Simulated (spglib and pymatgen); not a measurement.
Total pair distribution g(r) of the ideal crystal, all pairs weighted alike, broadened by a Gaussian of σ = 0.08 Å:

(r (Å), g(r)): (0.6, 0.00); (0.7, 0.01); (0.8, 0.22); (0.9, 1.52); (1.0, 2.30); (1.1, 0.75); (1.2, 0.05); (1.3, 0.02); (1.4, 0.34); (1.5, 1.34); (1.6, 1.33); (1.7, 0.54); (1.8, 0.51); (1.9, 0.48); (2.0, 0.18); (2.1, 0.07); (2.2, 0.39); (2.3, 1.04); (2.4, 1.18); (2.5, 0.92); (2.6, 0.81); (2.7, 0.96); (2.8, 1.17); (2.9, 1.21); (3.0, 1.12); (3.1, 1.07); (3.2, 1.22); (3.3, 1.32); (3.4, 1.20); (3.5, 1.37); (3.6, 1.57); (3.7, 1.21); (3.8, 0.78); (3.9, 1.02); (4.0, 1.17); (4.1, 1.02); (4.2, 0.91); (4.3, 0.90); (4.4, 0.83); (4.5, 0.95); (4.6, 0.92); (4.7, 0.92); (4.8, 0.85); (4.9, 0.70); (5.0, 0.80); (5.1, 0.86); (5.2, 0.79); (5.3, 0.99); (5.4, 1.11); (5.5, 0.97); (5.6, 1.03); (5.7, 1.09); (5.8, 1.07); (5.9, 1.12); (6.0, 1.21)

Task: Which structure gives this pair distribution?
(A) K2Na3P3O10, C2/c (No. 15), a = 10.0099 Å, b = 5.7025 Å, c = 18.8928 Å, α = γ = 90.00°, β = 96.18°
(B) NaTiPO5, P2₁/c (No. 14), a = 6.7261 Å, b = 8.5828 Å, c = 7.2103 Å, α = γ = 90.00°, β = 115.39°
(C) Na3P2H4O7, P-1 (No. 2), a = 6.0722 Å, b = 6.2532 Å, c = 11.5108 Å, α = 99.35°, β = 95.49°, γ = 117.60°
(D) NaVPO5, P2₁/c (No. 14), a = 6.4973 Å, b = 8.4273 Å, c = 6.9857 Å, α = γ = 90.00°, β = 114.76°

Result: C, Na3P2H4O7, P-1 (No. 2), a = 6.0722 Å, b = 6.2532 Å, c = 11.5108 Å, α = 99.35°, β = 95.49°, γ = 117.60°

Other candidates: K2Na3P3O10, DFT-relaxed, Materials Project mp-1019781; NaTiPO5, DFT-relaxed, Materials Project mp-6358; NaVPO5, DFT-relaxed, Materials Project mp-19291.

Coordinates from mp-696019 of the Materials Project (computed, not measured). Worked out with spglib and pymatgen to 0.01 Å.
